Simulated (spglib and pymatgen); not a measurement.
NiF2 structure problem

```cif
data_F4Ni2
_chemical_formula_sum 'Ni2 F4'
_space_group_name_H-M_alt 'Pnnm'
_space_group_IT_number 58
_space_group_name_Hall '-P 2 2n'
_cell_length_a 4.58494
_cell_length_b 4.67633
_cell_length_c 3.07954
_cell_angle_alpha 90.000
_cell_angle_beta 90.000
_cell_angle_gamma 90.000
loop_
_space_group_symop_operation_xyz
  'x, y, z'
  '-x, -y, -z'
  '-x, -y, z'
  'x, y, -z'
  'x+1/2, -y+1/2, -z+1/2'
  '-x+1/2, y+1/2, z+1/2'
  '-x+1/2, y+1/2, -z+1/2'
  'x+1/2, -y+1/2, z+1/2'
loop_
_atom_site_label
_atom_site_type_symbol
_atom_site_symmetry_multiplicity
_atom_site_Wyckoff_symbol
_atom_site_fract_x
_atom_site_fract_y
_atom_site_fract_z
_atom_site_occupancy
Ni1 Ni 2 a 0.00000 0.00000 0.00000 1
F1 F 4 g 0.28789 0.31917 0.00000 1
```

**Question.** Treat the ions as point charges Ni +2, F -1: what are the Madelung potentials and the lattice sum per formula unit?

**Answer.** Ewald energy -34.55 eV per NiF2 (-3334 kJ/mol). Potentials: Ni (2a) -21.94 V, F (4g) 12.61 V (zero of potential: the cell average). This is the point-charge term alone, without repulsion, polarisation or covalency.

Coordinates from mp-556324 of the Materials Project (computed, not measured). Worked out with spglib and pymatgen to 0.01 Å.
